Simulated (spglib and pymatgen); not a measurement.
**LaAl$_{3}$: one structure**

A powder of LaAl3 is hexagonal.

Simulated powder pattern, Cu Kα, λ = 1.54184 Å (kinematic, ideal powder, no thermal factors, no anomalous dispersion; the 18 strongest lines at most, above 1 %, up to 2θ = 90°):

```
2θ (°)  I/Imax (%)
------  ----------
15.28           14
24.63           93
26.63           49
30.85           26
36.59          100
38.97           21
41.20           17
45.83           21
47.82           20
50.50           13
54.85           16
58.00           13
61.01           23
67.75           11
69.03           15
69.32           16
74.19           11
88.00          8.8
```

### Question
Assign Miller indices and find the cell.

### Answer
Centring P, a = b = 6.6946 Å, c = 4.6225 Å, α = β = 90.00°, γ = 120.00°. Lines: 15.28° (1 0 -1 0), 24.63° (1 0 -1 1), 26.63° (1 1 -2 0), 30.85° (2 0 -2 0), 36.59° (2 0 -2 1), 38.97° (0002), 41.20° (2 1 -3 0), 45.83° (2 1 -3 1), 47.82° (1 1 -2 2), 50.50° (2 0 -2 2), 54.85° (2 2 -4 0), 58.00° (2 1 -3 2), 61.01° (3 1 -4 1), 67.75° (4 0 -4 1), 69.03° (2 0 -2 3), 69.32° (2 2 -4 2), 74.19° (3 2 -5 1), 88.00° (4 1 -5 2). The structure behind the pattern has space group P6₃/mmc (No. 194); the lines alone need not fix it.

The structure is the DFT-relaxed one (GGA, GGA+U or r2SCAN) of Materials Project entry mp-959. Worked out with spglib and pymatgen to 0.01 Å.
